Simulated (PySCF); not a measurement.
Gas-phase reaction: 2 BH₂ + 2 CH₂ ⇌ B₂H₆ + C₂H₂ (acetylene)

Computed with PySCF (xtb for GFN2) and rigid-rotor harmonic-oscillator thermochemistry at 1 bar. S°(298 K) at PBE0/def2-TZVP differs from the NASA 1993 table for BH₂ (+14 J/mol/K); whether the harmonic model or the table's entry is off was not settled. † marks an energy on the PBE0/def2-TZVP geometry and frequencies; other levels use their own. Open shells (unrestricted): BH₂ (multiplicity 2), CH₂ (multiplicity 3); the rest are closed-shell singlets. GFN2 has no spin-polarisation term. The harmonic model lacks anharmonicity and excited electronic states, which grow with temperature; levels with a mode under 35 cm⁻¹ are left out.

```tsv
level	ΔE electronic, kJ	ΔH°(298 K), kJ	ΔS°(298 K), J/K	ΔG°(1400 K), kJ
GFN2-xTB	-1510	-1468	-342	-983
PBE/def2-SVP	-1217	-1169	-345	-678
PBE/def2-TZVP†	-1215	-1164	-346	-670
PBE0/def2-SVP†	-1172	-1120	-346	-627
PBE0/def2-TZVP	-1172	-1121	-346	-627
LDA/def2-TZVP†	-1400	-1349	-346	-855
ωB97M-V/def2-TZVP†	-1220	-1169	-346	-675
```
ΔH° is lowest at GFN2-xTB and highest at PBE0/def2-SVP†. No reference value is set beside these.
